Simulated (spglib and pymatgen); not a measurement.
**VBiO4: one structure**

Consider the following.

```xyz
24
Lattice="5.1089 0.0000 0.0000 0.0000 12.0557 0.0000 0.0000 0.0000 5.3716" Properties=species:S:1:pos:R:3 pbc="T T T"
V      0.0000     7.3031     4.0287
V      0.0000     4.7526     1.3429
V      2.5544    10.7804     1.3429
V      2.5544     1.2753     4.0287
Bi     0.0000    10.6590     4.0287
Bi     0.0000     1.3967     1.3429
Bi     2.5544     7.4245     1.3429
Bi     2.5544     4.6312     4.0287
O      1.2470    11.6468     0.4359
O      3.8619     0.4089     4.9357
O      1.3075     6.4368     3.1217
O      3.8014     5.6189     2.2499
O      3.8014     6.4368     4.9357
O      1.3075     5.6189     0.4359
O      3.8619    11.6468     2.2499
O      1.2470     0.4089     3.1217
O      3.3174     9.7210     0.2359
O      1.7914     2.3347     5.1357
O      4.3459     8.3625     2.9217
O      0.7630     3.6931     2.4499
O      0.7630     8.3625     5.1357
O      4.3459     3.6931     0.2359
O      1.7914     9.7210     2.4499
O      3.3174     2.3347     2.9217
```

**Question.** Reduce this cell to its standard setting and name the space group.

**Answer.** Orthorhombic, point group mmm, Pearson symbol oP24; the primitive cell holds 24 atoms. Sites, in one of the equivalent choices of origin:

Space group Pbcn (No. 60); a = 5.1089 Å, b = 12.0557 Å, c = 5.3716 Å, α = β = γ = 90.00°

| atom | site | symmetry | x | y | z |
|---|---|---|---|---|---|
| V | 4c | .2. | 0.0000 | 0.3942 | 0.2500 |
| Bi | 4c | .2. | 0.0000 | 0.1159 | 0.2500 |
| O | 8d | 1 | 0.2559 | 0.4661 | 0.0811 |
| O | 8d | 1 | 0.1494 | 0.3063 | 0.4561 |

Structure: Materials Project mp-540864, relaxed with DFT. Worked out with spglib and pymatgen to 0.01 Å.
